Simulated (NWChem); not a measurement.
System meant: Sb₄ cation, doublet; SMILES of the neutral closed-shell parent [Sb]12[Sb]3[Sb]1[Sb]23

Here is an NWChem input.

```
start job
memory heap 200 mb stack 900 mb global 1100 mb
charge 1
geometry units angstroms noautoz
  Sb     1.085181     1.085181    -0.905729
  Sb    -1.085181    -1.085181    -0.905729
  Sb     1.085181    -1.085181     0.905729
  Sb    -1.085181     1.085181     0.905729
end
basis spherical
  * library def2-svp
end
dft
  odft
  mult 2
  xc b3lyp
  iterations 150
  mulliken
end
task dft energy
```

End of the output:

```
             Grid Information
             ----------------
          Grid used for XC integration:  medium
          Radial quadrature: Mura-Knowles
          Angular quadrature: Lebedev.
          Tag              B.-S. Rad. Rad. Pts. Rad. Cut. Ang. Pts.
          ---              ---------- --------- --------- ---------
          Sb                  1.45      123          11.0       590
          Grid pruning is: on
          Number of quadrature shells:   123
          Spatial weights used:  Erf1

          Convergence Information
          -----------------------
          Convergence aids based upon iterative change in
          total energy or number of iterations.
          Levelshifting, if invoked, occurs when the
          HOMO/LUMO gap drops below (HL_TOL):  1.00D-02
          DIIS, if invoked, will attempt to extrapolate
          using up to (NFOCK): 10 stored Fock matrices.

                    Damping( 0%)  Levelshifting(0.5)       DIIS
                  --------------- ------------------- ---------------
          dE  on:    start            ASAP                start
          dE off:    2 iters        150 iters           150 iters

      Screening Tolerance Information
      -------------------------------
          Density screening/tol_rho:  1.00D-10
          AO Gaussian exp screening on grid/accAOfunc:  14
          CD Gaussian exp screening on grid/accCDfunc:  20
          XC Gaussian exp screening on grid/accXCfunc:  20
          Schwarz screening/accCoul:  1.00D-08

      Superposition of Atomic Density Guess
      -------------------------------------

      charge =      51.0 Sb (Antinomy)

      symmetry species            s     p     d     f
      number of basis functions =10     7     6
      number of cont. functions = 4     4     2
      number of closed shells   = 5     3     2
      number of open shells     = 0     1     0
      open shell occupation     = 0     3     0
 ------------------------------------------------------------------------
 atomscf:atomd: error in atom scf                   0
 ------------------------------------------------------------------------
 ------------------------------------------------------------------------
  current input line :
    20: task dft energy
 ------------------------------------------------------------------------
 ------------------------------------------------------------------------
 This error has not yet been assigned to a category
 ------------------------------------------------------------------------
 For more information see the NWChem manual at https://nwchemgit.github.io

0:atomscf:atomd: error in atom scf:Received an Error in Communication
```

Question: Find the fault in this run and fix the input.

Answer: The program stopped with an error. Cause: the def2 basis of a heavy element holds valence functions alone and wants its effective core potential (without it all electrons must fit into that basis). This input runs:
```
start job
memory heap 200 mb stack 900 mb global 1100 mb
charge 1
geometry units angstroms noautoz
  Sb     1.085181     1.085181    -0.905729
  Sb    -1.085181    -1.085181    -0.905729
  Sb     1.085181    -1.085181     0.905729
  Sb    -1.085181     1.085181     0.905729
end
basis spherical
  * library def2-svp
end
ecp
  Sb library def2-ecp
end
dft
  odft
  mult 2
  xc b3lyp
  iterations 150
  mulliken
end
task dft energy
```
It converges to -961.18325 Ha (B3LYP/def2-SVP with def2 effective core potentials on Sb, spin-unrestricted).
